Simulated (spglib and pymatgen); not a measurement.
Space group P6₃/mmc (No. 194); a = 3.3638 Å, b = 3.3638 Å, c = 10.7997 Å, α = 90.00°, β = 90.00°, γ = 120.00°

| atom | site | symmetry | x | y | z |
|---|---|---|---|---|---|
| In | 2a | -3m. | 0.0000 | 0.0000 | 0.0000 |
| In | 2c | -6m2 | 0.3333 | 0.6667 | 0.2500 |

**Question.** Do the factor-group analysis of the Γ-point phonons.

**Answer.** Point group 6/mmm, 4 atoms in the primitive cell, 12 modes. Γ = B1g + E2g + 2A2u + B2u + 2E1u + E2u. Acoustic: A2u + E1u. IR active: A2u + E1u. Raman active: E2g. Silent: B1g + B2u + E2u. (Labels as in phonopy's character tables, standard setting.)…

The structure is the DFT-relaxed one (GGA, GGA+U or r2SCAN) of Materials Project entry mp-1184511. Analysis: spglib and pymatgen, 0.01 Å.
